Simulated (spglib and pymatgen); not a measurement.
Sr(B2Pt3)2: a form to analyse

An unreduced description of a crystal follows.

```xyz
11
Lattice="3.0834 5.3406 5.2729 -3.0834 5.3406 0.0000 -9.2501 5.3406 0.0000" Properties=species:S:1:pos:R:3 pbc="T T T"
B     -1.2923     8.2472     5.1031
B     -4.3757    10.0274     4.2955
B     -7.4590     8.2472     1.6701
B     -1.2923     4.6868     2.4557
Pt    -6.0856     9.0401     3.3767
Pt    -2.6657     3.8939     0.7491
Pt    -1.2923     6.6613     3.3767
Pt    -9.1690     9.2344     0.7491
Pt    -2.6657     9.0401     3.3767
Pt    -7.4591     6.2727     0.7491
Sr    -7.4591    11.8076     4.6993
```

**Question.** What is the symmetry of this crystal? Give space group, standard cell and sites.

**Answer.** Trigonal, point group -3m, Pearson symbol hP11; the primitive cell holds 11 atoms. Sites, in one of the equivalent choices of origin:

Space group P-3m1 (No. 164); a = 6.1668 Å, b = 6.1668 Å, c = 5.2729 Å, α = 90.00°, β = 90.00°, γ = 120.00°

```
atom  site  symmetry       x       y       z
----  ----  --------  ------  ------  ------
Sr      1b      -3m.  0.0000  0.0000  0.5000
B       2d       3m.  0.3333  0.6667  0.4234
B       2d       3m.  0.3333  0.6667  0.0745
Pt      6i       .m.  0.5182  0.0364  0.2492
```

The structure is the DFT-relaxed one (GGA, GGA+U or r2SCAN) of Materials Project entry mp-1218890. By spglib and pymatgen, symprec 0.01 Å.
